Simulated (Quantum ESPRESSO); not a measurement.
Field gradients of Cs$_{2}$KInI$_{6}$ from the PAW reconstruction of the field gradient on a scalar-relativistic PBE ground state (a modified build of Quantum ESPRESSO, JTH datasets). The input of pw.x:

```
&CONTROL
  calculation = 'scf'
  prefix = 'x'
  pseudo_dir = './pseudo'
  outdir = './out'
  tprnfor = .true.
/
&SYSTEM
  ibrav = 0
  nat = 10
  ntyp = 4
  ecutwfc = 40
  ecutrho = 160
  occupations = 'fixed'
  nbnd = 45
/
&ELECTRONS
  conv_thr = 1e-11
/
ATOMIC_SPECIES
K 39.098 K.GGA_PBE-JTH.UPF
Cs 132.905 Cs.GGA_PBE-JTH.UPF
In 114.818 In.GGA_PBE-JTH.UPF
I 126.904 I.GGA_PBE-JTH.UPF
CELL_PARAMETERS angstrom
    0.000000000000     6.338565000000     6.338565000000
    6.338565000000     0.000000000000     6.338565000000
    6.338565000000     6.338565000000     0.000000000000
ATOMIC_POSITIONS crystal
K      0.500000000000     0.500000000000     0.500000000000
Cs     0.750000000000     0.750000000000     0.750000000000
Cs     0.250000000000     0.250000000000     0.250000000000
In     0.000000000000     0.000000000000     0.000000000000
I      0.767700000000     0.232300000000     0.232300000000
I      0.232300000000     0.767700000000     0.767700000000
I      0.232300000000     0.767700000000     0.232300000000
I      0.767700000000     0.232300000000     0.767700000000
I      0.232300000000     0.232300000000     0.767700000000
I      0.767700000000     0.767700000000     0.232300000000
K_POINTS automatic
3 3 3 0 0 0
```
The geometry is a computed Materials Project entry, not a measured one. It is Cs2KInI6 in Fm-3m; whether this form has been observed was not checked. Stability against distortions was not tested.

Vzz is the sum of three terms, each taken along its main axis: the smooth valence density, the ions (nucleus and frozen core) with the augmentation charges of all other spheres, and the all-electron minus smooth density in the atom's own sphere. The split hangs on the datasets.  Cores are frozen. I had no test against all-electron runs. Spin–orbit coupling is left out, a limit on I.

```tsv
site	smooth valence density	ions and other spheres	own sphere	Vzz (a.u.)
I (atoms 5, 6, 7, 8, 9, 10)	-0.102	0.144	[?]	[?]
```

Problem. Complete the blanks.

Solution. 
- I (atoms 5, 6, 7, 8, 9, 10), own sphere: 4.130
- I (atoms 5, 6, 7, 8, 9, 10), Vzz (a.u.): 4.173
